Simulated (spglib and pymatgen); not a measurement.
**Yb$_{3}$Ge$_{8}$ in P-1**

Space group P-1 (No. 2); a = 7.422 Å, b = 7.589 Å, c = 10.472 Å, α = 69.02°, β = 69.81°, γ = 64.40°

```csv
atom,site,symmetry,x,y,z
Yb,2i,1,0.6691,0.3191,0.3743
Yb,2i,1,0.3368,0.0919,0.7753
Yb,2i,1,0.1788,0.4375,0.2192
Ge,2i,1,0.6250,0.3583,0.0748
Ge,2i,1,0.3338,0.6924,0.3076
Ge,2i,1,0.1764,0.4510,0.5255
Ge,2i,1,0.8268,0.5535,0.0826
Ge,2i,1,0.1248,0.8722,0.0935
Ge,2i,1,0.3245,0.1067,0.4791
Ge,2i,1,0.1264,0.0322,0.3551
Ge,2i,1,0.3170,0.0940,0.0687
```

**Question.** List all atoms of the conventional cell.

**Answer.** 22 atoms, in fractional coordinates:

```tsv
atom	x	y	z
Yb	0.3309	0.6809	0.6257
Yb	0.6691	0.3191	0.3743
Yb	0.3368	0.0919	0.7753
Yb	0.6632	0.9081	0.2247
Yb	0.1788	0.4375	0.2192
Yb	0.8212	0.5625	0.7808
Ge	0.3750	0.6417	0.9252
Ge	0.6250	0.3583	0.0748
Ge	0.3338	0.6924	0.3076
Ge	0.6662	0.3076	0.6924
Ge	0.1764	0.4510	0.5255
Ge	0.8236	0.5490	0.4745
Ge	0.1732	0.4465	0.9174
Ge	0.8268	0.5535	0.0826
Ge	0.1248	0.8722	0.0935
Ge	0.8752	0.1278	0.9065
Ge	0.3245	0.1067	0.4791
Ge	0.6755	0.8933	0.5209
Ge	0.1264	0.0322	0.3551
Ge	0.8736	0.9678	0.6449
Ge	0.3170	0.0940	0.0687
Ge	0.6830	0.9060	0.9313
```

Structure: Materials Project mp-570278, relaxed with DFT. Worked out with spglib and pymatgen to 0.01 Å.
